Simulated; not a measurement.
C3H8O, charge -1, doublet, at the geometry of the source list (a state made from the parent by changing its charge; the spin is typed, not shown lowest) (a gas-phase anion, which may not be bound at this level); the program with BLYP/pcseg-1.

Here is a job for the program.
Input for the program:
```yaml
crystal:
  periodic: [false, false, false]
  atoms:
    - {symbol: C, position_ang: [-1.07710000, 0.68590000, -0.08530000]}
    - {symbol: C, position_ang: [-0.00730000, -0.39510000, -0.24390000]}
    - {symbol: C, position_ang: [1.37640000, 0.13750000, 0.10950000]}
    - {symbol: O, position_ang: [-0.25900000, -1.49660000, 0.61110000]}
    - {symbol: H, position_ang: [-0.85500000, 1.52940000, -0.73240000]}
    - {symbol: H, position_ang: [-1.10320000, 1.02880000, 0.94600000]}
    - {symbol: H, position_ang: [-2.05950000, 0.29720000, -0.34890000]}
    - {symbol: H, position_ang: [-0.00380000, -0.74310000, -1.29220000]}
    - {symbol: H, position_ang: [1.38300000, 0.47170000, 1.14290000]}
    - {symbol: H, position_ang: [2.11220000, -0.65280000, -0.00230000]}
    - {symbol: H, position_ang: [1.63880000, 0.96700000, -0.54030000]}
    - {symbol: H, position_ang: [-1.14540000, -1.83010000, 0.43590000]}
basis:
  gaussian:
    orbitals: pcseg-1.json
    final_grid: {core_spheres: 4, valence_spheres: 8, degree: 17}
hamiltonian:
  xc: blyp
total_charge: -1
magnetization: {spin_polarized: true, initial_magnetization: 1}
```
The basis file holds pcseg-1 in the JSON format of the Basis Set Exchange.

Output, abridged:

```
Functional definition: BLYP
1084 factors; their error is unknown
mean field evaluation 1: about -5274.8943 eV, gradient 3.9e1 eV
mean field evaluation 2: about -5262.4680 eV, gradient 6.0e1 eV
mean field evaluation 4: about -5282.0858 eV, gradient 9.1e0 eV
mean field evaluation 8: about -5282.5879 eV, gradient 2.1e-1 eV
mean field evaluation 16: about -5282.5175 eV, gradient 7.2e-4 eV
mean field -5282.51749058 eV, -194.1289371598 hartree, gradient 1.9e-5 eV, S^2 0.750418; 1 other end points of the search recorded, 0 dependent functions left out
reference -5282.51782809 eV, -194.1289495632 hartree; 18, 17 occupied and 78, 79 virtual orbitals, 1084 factors
Total energy: -5282.51782809 eV, -194.1289495632 hartree
```
